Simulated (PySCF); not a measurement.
Gas-phase reaction: Sn2O2 + SnBr4 = SnO2 + 2 SnBr2

Energies from PySCF, thermal terms from the rigid-rotor harmonic-oscillator model, ideal gas at 1 bar. † marks an energy on the PBE0/def2-TZVP geometry and frequencies; other levels use their own. MP2 and CCSD(T) freeze the core. All species are closed-shell singlets. B3LYP is the form with VWN-RPA correlation. Sn: scalar-relativistic def2 core potential, no spin-orbit coupling. Br: all electrons, no relativistic terms. Sn2O2, SnO2: computed as isolated molecules; such fragments, hydroxides, amides, oligomers or adducts are transient or little studied in the gas. MP2 isn't extrapolated to the basis-set limit; its ΔH°(298 K) is 391.3 kJ in def2-SVP and 369.9 kJ in def2-TZVPP. CCSD(T) isn't extrapolated to the basis-set limit. The harmonic model lacks anharmonicity and excited electronic states, which grow with temperature; levels with a mode under 35 cm⁻¹ are left out. Soft modes under 120 cm⁻¹ make the harmonic entropy rough for SnBr4, SnBr2. Warning, large T1 diagnostic: SnO2 (CCSD(T)/def2-SVP†).

| level | ΔE electronic, kJ | ΔH°(298 K), kJ | ΔS°(298 K), J/K | ΔG°(1600 K), kJ |
|---|---|---|---|---|
| B3LYP/def2-TZVP† | 314 | 310 | 186 | 29 |
| BLYP/def2-TZVP† | 256 | 252 | 186 | -29 |
| CCSD(T)/def2-SVP† | 388 | 384 | 186 | 103 |
| M06-2X/def2-TZVP† | 409 | 405 | 186 | 124 |
| MP2/def2-SVP† | 395 | 391 | 186 | 111 |
| PBE/def2-SVP | 318 | 314 | 182 | 40 |
| r2SCAN/def2-TZVP† | 351 | 347 | 186 | 66 |
| LDA/def2-TZVP† | 363 | 359 | 186 | 78 |
| ωB97M-V/def2-TZVP† | 396 | 393 | 186 | 112 |
| ωB97X-V/def2-TZVP† | 399 | 395 | 186 | 114 |
ΔH° is lowest at BLYP/def2-TZVP† and highest at M06-2X/def2-TZVP†. No reference value is set beside these.
